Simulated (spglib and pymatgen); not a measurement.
```cif
data_B2Na2O16S4
_chemical_formula_sum 'Na2 B2 S4 O16'
_space_group_name_H-M_alt 'P 1'
_space_group_IT_number 1
_cell_length_a 5.55283
_cell_length_b 7.68753
_cell_length_c 7.88599
_cell_angle_alpha 90.000
_cell_angle_beta 108.665
_cell_angle_gamma 90.000
loop_
_space_group_symop_operation_xyz
  'x, y, z'
loop_
_atom_site_label
_atom_site_type_symbol
_atom_site_fract_x
_atom_site_fract_y
_atom_site_fract_z
_atom_site_occupancy
Na1 Na 0.50000 0.56705 0.75000 1
Na2 Na 0.50000 0.43295 0.25000 1
B1 B 0.00000 0.95806 0.25000 1
B2 B 0.00000 0.04194 0.75000 1
S1 S 0.12977 0.22320 0.49616 1
S2 S 0.87023 0.77680 0.50384 1
S3 S 0.87023 0.22320 0.00384 1
S4 S 0.12977 0.77680 0.99616 1
O1 O 0.87318 0.28497 0.41759 1
O2 O 0.12682 0.71503 0.58241 1
O3 O 0.12682 0.28497 0.08241 1
O4 O 0.87318 0.71503 0.91759 1
O5 O 0.17879 0.06088 0.39404 1
O6 O 0.82121 0.93912 0.60596 1
O7 O 0.82121 0.06088 0.10596 1
O8 O 0.17879 0.93912 0.89404 1
O9 O 0.17359 0.15378 0.68772 1
O10 O 0.82641 0.84622 0.31228 1
O11 O 0.82641 0.15378 0.81228 1
O12 O 0.17359 0.84622 0.18772 1
O13 O 0.33490 0.34345 0.51070 1
O14 O 0.66510 0.65655 0.48930 1
O15 O 0.66510 0.34345 0.98930 1
O16 O 0.33490 0.65655 0.01070 1
```

Question: Reduce this cell to its standard setting and name the space group.

Answer: Monoclinic, point group 2/m, Pearson symbol mP24; the primitive cell holds 24 atoms. Sites, in one of the equivalent choices of origin:

Space group P2/c (No. 13); a = 5.5528 Å, b = 7.6875 Å, c = 7.8860 Å, α = 90.00°, β = 108.67°, γ = 90.00°

| atom | site | symmetry | x | y | z |
|---|---|---|---|---|---|
| Na | 2f | 2 | 0.5000 | 0.4329 | 0.2500 |
| B | 2e | 2 | 0.0000 | 0.0419 | 0.7500 |
| S | 4g | 1 | 0.1298 | 0.2232 | 0.4962 |
| O | 4g | 1 | 0.1268 | 0.2850 | 0.0824 |
| O | 4g | 1 | 0.1788 | 0.0609 | 0.3940 |
| O | 4g | 1 | 0.1736 | 0.1538 | 0.6877 |
| O | 4g | 1 | 0.3349 | 0.6565 | 0.0107 |

Coordinates from mp-1020658 of the Materials Project (computed, not measured). Worked out with spglib and pymatgen to 0.01 Å.
